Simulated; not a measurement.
# Lattice dynamics of Cs3N (model cell, started as anti-ReO3 type), part 2 of 2

How does Cs3N (model cell, started as anti-ReO3 type) vibrate, and is this structure a minimum?

DFT PBE, scalar-relativistic, plane waves, PAW.

So far. Step 3 (Relaxation, k-mesh 6×6×6): Little changed from the start: no atom moved by 0.005 Å and no cell edge by 0.1 %. The relaxed cell has a = 6.186 Å (conventional setting).

The structure was built from a prototype and need not be the compound's stable phase.

### 4. Tight relaxation

Phonons need a cell at rest on their own settings, so the relaxation is repeated with tight tolerances on forces and stress on the k mesh and occupations of the first response run.

input.yaml

```yaml
crystal:
  lattice:
    - [6.1858559433, 0.0, 0.0]
    - [0.0, 6.1858559433, 0.0]
    - [0.0, 0.0, 6.1858559433]
  atoms:
    - { symbol: "N", position: [0.0, 0.0, 0.0] }
    - { symbol: Cs, position: [0.5, 0.0, 0.0] }
    - { symbol: Cs, position: [0.0, 0.5, 0.0] }
    - { symbol: Cs, position: [0.0, 0.0, 0.5] }
kpoints:
  mp_grid: { grid: [6, 6, 6] }
hamiltonian:
  xc: pbe
scf:
  occupations: { method: methfessel_paxton, width: 0.15 }
output:
  forces: true
  stress: true
  eigenvalues: true
relax:
  adjacent_minimum: "off"
  f_tol: 0.001
  max_steps: 60
  cell: { stress_tol: 0.01 }
```

On the command line:

```sh
dft run input.yaml --threads 4 --pin off --max-ram 7168MiB --backend cpu --events-out ev --progress --plain --runs-dir out
```

Numbers of over 12 decimals in the logs are rounded to 6 here.

Output:

```text
[...]
Crystal: 4 atoms, lattice volume = 236.701 Å³
Basis set: ecut = 420 eV, 4625 PW (Γ), exchange–correlation on 90×90×90 points (8 copies of the dense FFT grid, shifted against one another)
Bands: 20, of which v1, the nominal top of the filled ones, is band 16 counted from 1 (15 counted from 0)
Symmetry: 48 space group operations
[...]
k-points: 20 of 216
[...]
k-point 19: bands = [... 12 lower, -4.8109, 2.9116, 2.9116, 2.9116, 4.0040, 6.2508, 6.2508, 6.2508]
--- Relaxed structure (3 steps of the walk, 3 accepted, 1 SCFs on fresh bases) ---
[...]
cell:  # Å, volume = 235.7544 Å³
    - [6.177602, 0, 0]
    - [0, 6.177602, 0]
    - [0, 0, 6.177602]
  atoms:
    - { symbol: N, position: [0, 0, 0] }
    - { symbol: Cs, position: [0.5, 0, 0] }
    - { symbol: Cs, position: [0, 0.5, 0] }
    - { symbol: Cs, position: [0, 0, 0.5] }
[key lines of the parts left out:]
SCF converged after 7 iterations
Free energy (F): -17393.967649 eV
Fermi energy:    3.995805 eV
P = ⅓ Tr σ = -0.0013 GPa (-0.013 kbar)
```

Wall time 14 s (4 threads of Arm Neoverse N1, shared host); peak memory 0.57 GiB.

Step by step:

| step | energy less that of the first step (eV) | largest force component (eV/Å) | pressure (GPa) | volume (Å³) |
| --- | --- | --- | --- | --- |
| 1 | 0.0000 | 0.0000 | -0.03 | 236.70 |
| 2 | -0.0002 | 0.0000 | -0.01 | 236.24 |
| 3 | -0.0003 | 0.0000 | 0.00 | 235.75 |
| 4* | -0.0001 | 0.0000 | 0.00 | 235.75 |

Relaxation steps marked * repeat the geometry before them on a plane-wave basis chosen anew for their cell, so energy and pressure can jump there.

Forces are held to the 48 operations that the run works with; a distortion that breaks them can't arise in this run.

| conventional cell, symmetrised | before | after | change |
| --- | --- | --- | --- |
| a (Å) | 6.186 | 6.178 | -0.1 % |
| b (Å) | 6.186 | 6.178 | -0.1 % |
| c (Å) | 6.186 | 6.178 | -0.1 % |
| volume (Å³/atom) | 59.18 | 58.94 | -0.4 % |

The relaxed structure:

```
N Cs
1.0
     6.17760    0.00000    0.00000
     0.00000    6.17760    0.00000
     0.00000    0.00000    6.17760
N Cs
1 3
Direct
  0.00000 0.00000 0.00000
  0.50000 0.00000 0.00000
  0.00000 0.50000 0.00000
  0.00000 0.00000 0.50000
```

This step gave:

```
pressure        : -0.001294 GPa
volume per atom : 58.94 Å³
```

The forces vanish by symmetry and the pressure is -0.001 GPa, within the tolerances set. The cell now holds 58.94 Å³/atom.

### 5. Zone-centre response

The zone centre is the only wavevector solved here; it holds the modes that light can see, as far as symmetry allows. No field response is asked, since the mesh shows no gap.

input.yaml, the sections that differ from step 4:

```yaml
crystal:
  lattice:
    - [6.1776024162, 0.0, 0.0]
    - [0.0, 6.1776024162, 0.0]
    - [0.0, 0.0, 6.1776024162]
  atoms:
    - { symbol: "N", position: [0.0, 0.0, 0.0] }
    - { symbol: Cs, position: [0.5, 0.0, 0.0] }
    - { symbol: Cs, position: [0.0, 0.5, 0.0] }
    - { symbol: Cs, position: [0.0, 0.0, 0.5] }
output:
  eigenvalues: true
phonons:
  method: dfpt
# kpoints, hamiltonian, scf: as in step 4
# relax: removed
```

Output:

```text
zone centre: on kpoints.mp_grid the ground state, and the responses unless they are solved on pairs of k-points, stand on 64 of the mesh's 216 k-points, reduced under 8 symmetry operations, with k and −k counted as one. Each operation leaves every solved displacement unchanged or reverses it
[...]
Crystal: 4 atoms, lattice volume = 235.754 Å³
Basis set: ecut = 420 eV, 4625 PW (Γ), exchange–correlation on 90×90×90 points (8 copies of the dense FFT grid, shifted against one another)
Bands: 20, of which v1, the nominal top of the filled ones, is band 16 counted from 1 (15 counted from 0)
Symmetry: 48 space group operations
k-points: 64 of 216 (irreducible under 8 space group operations)
[...]
SCF iter   1: F=—  HF=-17394.451219 eV  |F-HF|=—  |Δ(HF+E_count)|=         —  Δρ=3.85e-2  dr2=1.05e1  ethr=1.77e-3  ⟨swp⟩=7.8  Hψ=7139  notcnv=0
[...]
SCF iter  13: F=-17393.967649 eV  HF=-17393.967649 eV  |F-HF|=7.28e-12  |Δ(HF+E_count)|=  7.28e-12  S|Δr|=    0.00e0  Δρ=7.80e-9  dr2=2.75e-13  ethr=1.00e-12  ⟨swp⟩=5.6  Hψ=5032  notcnv=0
SCF 1 converged in 13 iterations: F = -17393.967649 eV  dr2 = 2.75e-13
[...]
DFPT response loops at Γ: preconditioner auto → Kerker (q_TF=auto, 1.956 Å⁻¹) (partly filled bands, converged f_vac=0.000); β = 1.00, the filter's whole step (`scf.mixing.beta` (0.50) is not read by the response loops under this deck's `scf.mixing.preconditioner`; to damp them name `kerker` or `kerker_dos`, under which they read `scf.mixing.beta`, and type it under 1.00, their step now; both keys bind the ground state too); Broyden in place of MSR1
SCF converged after 13 iterations
[...]
Free energy (F): -17393.967649 eV
[...]
Internal energy: -17393.964201 eV  (E = F + TS)
E sigma→0 (E₀):  -17393.966787 eV
Entropy (-TS):   -0.003448 eV (-0.862 meV/atom)
Fermi energy:    3.995805 eV
[...]
--- Band table (eV; the first three rows and the last of 64) ---
  k-point 0: bands = [... 12 lower, -5.3336, 2.7930, 4.1895, 4.1895, 4.1895, 5.0227, 5.0227, 5.9726]
  k-point 1: bands = [... 12 lower, -5.2649, 2.9439, 3.9398, 4.1570, 4.1570, 4.9594, 5.2104, 6.0452]
  k-point 2: bands = [... 12 lower, -5.1088, 3.2779, 3.5892, 4.1009, 4.1009, 4.6345, 5.7046, 6.1293]
  k-point 63: bands = [... 12 lower, -4.8109, 2.9116, 2.9116, 2.9116, 4.0040, 6.2508, 6.2508, 6.2508]
--- Phonons (Γ-DFPT): 3 representative perturbations + reference, on 64 of 216 k-points (Σ response iterations 9) ---
  k mesh reduced under 8 symmetry operations, with k and −k counted as one. Each operation leaves every solved displacement unchanged or reverses it
  ASR residual: 2.990e-5 → 0.000e0 eV/Å²; symmetrization residual: 3.575e-6 eV/Å²
  ASR residual per site (eV/Å²): 2.99e-5 1.35e-5 1.35e-5 1.35e-5
  Γ frequencies (cm⁻¹): 0.00 0.00 0.00 22.25 22.25 22.25 51.87 51.87 51.87 85.19 85.19 85.19
  non-analytic LO–TO correction: not included (Born effective charges unavailable; polar crystals: no LO–TO splitting at Γ)
```

Wall time 68 s (4 threads); peak memory 1.6 GiB; 4.3 min of CPU time.

The column dr2 measures how far the density is from self-consistency, as an energy; F and HF (Harris–Foulkes) agree once it is small.

Numbers from this step:

| Item | Value |
| --- | --- |
| sum-rule residual before enforcement | 2.99e-5 eV/Å² |
| point group | m-3m |
| highest optical mode at the zone centre (no LO-TO term) | 85.19 cm⁻¹ |
| lowest optical zone-centre mode | 22.25 cm⁻¹ |

Patterns of degenerate modes are one choice out of their space. Modes at Γ, with each element's share of the kinetic energy:

| mode | frequency (cm⁻¹) | symmetry | N % | Cs % |
| --- | --- | --- | --- | --- |
| 1 | 0.0 | acoustic | 3 | 97 |
| 2 | 0.0 | acoustic | 3 | 97 |
| 3 | 0.0 | acoustic | 3 | 97 |
| 4 | 22.2 | T2u | 0 | 100 |
| 5 | 22.2 | T2u | 0 | 100 |
| 6 | 22.2 | T2u | 0 | 100 |
| 7 | 51.9 | T1u | 13 | 87 |
| 8 | 51.9 | T1u | 13 | 87 |
| 9 | 51.9 | T1u | 13 | 87 |
| 10 | 85.2 | T1u | 84 | 16 |
| 11 | 85.2 | T1u | 84 | 16 |
| 12 | 85.2 | T1u | 84 | 16 |

Displacements in mode 5 (22.2 cm⁻¹), the largest set to 1:
```
N1   0.00  0.00  0.00
Cs2  0.00  0.68 -1.00
Cs3  0.44  0.00  1.00
Cs4 -0.44 -0.68  0.00
```

Displacements in mode 8 (51.9 cm⁻¹), the largest set to 1:
```
N1  -0.01 -0.40  1.00
Cs2  0.00  0.15 -0.38
Cs3  0.00 -0.27 -0.38
Cs4  0.00  0.15  0.66
```

Before it was imposed, the acoustic sum rule was missed by 3.0e-5 eV/Å². Small misses are needed for a sound result but don't prove that mesh and cutoff are converged. The lowest optical mode is real, 22.2 cm⁻¹.

### 6. Isotope substitution

An isotope changes the mass and not the force constants, so no new electronic calculation is needed; the shifts show which modes move this element.

The same force constants with the mass of N changed from 14.007 to 15.000 u (phonopy, no LO-TO term). Both lists are sorted by frequency; levels can cross, so a row need not hold one and the same mode. Modes under 3 cm⁻¹ are left out. Isotope shifts, by row:

| q | rank | natural mass (cm⁻¹) | changed mass (cm⁻¹) |
| --- | --- | --- | --- |
| 0 0 0 | 4 | 22.25 | 22.25 |
| 0 0 0 | 5 | 22.25 | 22.25 |
| 0 0 0 | 6 | 22.25 | 22.25 |
| 0 0 0 | 7 | 51.87 | 51.64 |
| 0 0 0 | 8 | 51.87 | 51.64 |
| 0 0 0 | 9 | 51.87 | 51.64 |
| 0 0 0 | 10 | 85.19 | 82.8 |
| 0 0 0 | 11 | 85.19 | 82.8 |
| 0 0 0 | 12 | 85.19 | 82.8 |

A mode of this element alone would shift by -3.37 %. The highest zone-centre frequency without the field goes from 85.2 to 82.8 cm⁻¹ (-2.8 %). The product of the frequency ratios over all optical modes at Γ is 0.906; the product rule, (m/m′)^(3k/2) (M′/M)^(3/2) with k = 1 such atoms and M the mass of the cell, gives 0.906.

### 7. Summary of results

```yaml
space_group_after_relaxation_within_0p01_a: Pm-3m
volume_per_atom: 58.9 Å³
electronic_character: no gap on this mesh
highest_optical_mode_at_the_zone_centre_no_lo_to_term: 85.2 cm⁻¹
lowest_optical_zone_centre_mode: 22.2 cm⁻¹
imaginary_modes_at_gamma_the_only_wavevector_solved: none
```

The structure is stable against zone-centre distortions, since no mode there is imaginary; other wavevectors were not solved, so zone-boundary instabilities are untested. The optical modes at Γ span 22 to 85 cm⁻¹. No dispersion was computed. The highest mode in this list at Γ, 85.2 cm⁻¹, is mostly motion of N (84 % of the kinetic energy). With no gap, or one that is small against the smearing, the frequencies hang on the k mesh and the smearing, most of all near Kohn anomalies. Spin-orbit coupling is left out, which can matter for the heavy elements here. The starting cell was built on a prototype and not taken from a measurement, so the phase need not exist. These are harmonic frequencies at zero temperature: anharmonic shifts, linewidths and thermal expansion are left out.

[Logs are printed without paths, hosts, clocks, repeated set-up lines and the standing remarks that a program may print on its own settings, such as how far it seeks lower states.]

[Hosts, paths, dates, database ids (printed as entryN), source tags and the programs' standing remarks are cut or masked in the printed files.]
